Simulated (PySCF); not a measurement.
Gas-phase reaction: 2 AlCl2F + Al2F6 → 4 AlF2 + 4 Cl

Method: PySCF energies plus ideal-gas RRHO corrections (1 bar). Table values come from the NASA 1993 polynomials. After a fit of one offset per element over all species, the range-separated, M06-2X, PBE0/def2-QZVP and CCSD(T)/def2-TZVPP enthalpies, where run, lie to one side of the table for Al2F6 (+36 kJ/mol), AlF2 (+60 kJ/mol): a fault of the table's entry, another state or a shared error of the levels is possible; this was not checked at source. S°(298 K) at PBE0/def2-TZVP differs from the NASA 1993 table for Al2F6 (+7 J/mol/K); whether the harmonic model or the table's entry is off was not settled. † marks an energy on the PBE0/def2-TZVP geometry and frequencies; other levels use their own. MP2 and CCSD(T) freeze the core. 6-31G* has spherical d functions here. Open shells (unrestricted): AlF2 (multiplicity 2), Cl (multiplicity 2, electronic degeneracy 6); the rest are closed-shell singlets. Spin-orbit splitting is ignored; it lowers the true energy and changes the entropy of Cl. For this reaction the table lies outside the span of B3LYP, M06-2X, MP2, PBE0, r2SCAN, ωB97M-V, ωB97X-V in their largest bases here; which side is off was not settled. MP2 isn't extrapolated to the basis-set limit; its ΔH°(298 K) is 2155.1 kJ in def2-SVP and 2172.5 kJ in def2-TZVPP. CCSD(T) isn't extrapolated to the basis-set limit. The harmonic model lacks anharmonicity and excited electronic states, which grow with temperature; levels with a mode under 35 cm⁻¹ are left out. Soft modes under 120 cm⁻¹ make the harmonic entropy rough for Al2F6. The table's entry may be an old estimate for AlCl2F, Al2F6, AlF2 (not checked at source).

| level | ΔH°(298 K), kJ | minus table | ΔG°(1400 K), kJ |
|---|---|---|---|
| table | 1922.2 | - | 945.3 |
| CCSD(T)/def2-SVP† | 2114.5 | 192.3 | 1130.5 |
| HF/6-31G* | 1739.8 | -182.4 | 745.6 |
| HF/def2-TZVP† | 1710.5 | -211.7 | 726.4 |
| M06-2X/def2-TZVP† | 2146.5 | 224.3 | 1162.5 |
| MP2/def2-SVP† | 2155.1 | 232.9 | 1171.0 |
| PBE/def2-SVP | 2154.4 | 232.2 | 1172.6 |
| PBE/def2-TZVP† | 2063.1 | 140.9 | 1079.0 |
| PBE0/def2-TZVP | 2088.5 | 166.3 | 1104.5 |
| r2SCAN/def2-TZVP† | 2132.9 | 210.7 | 1148.8 |
| ωB97M-V/def2-TZVP† | 2194.5 | 272.3 | 1210.4 |
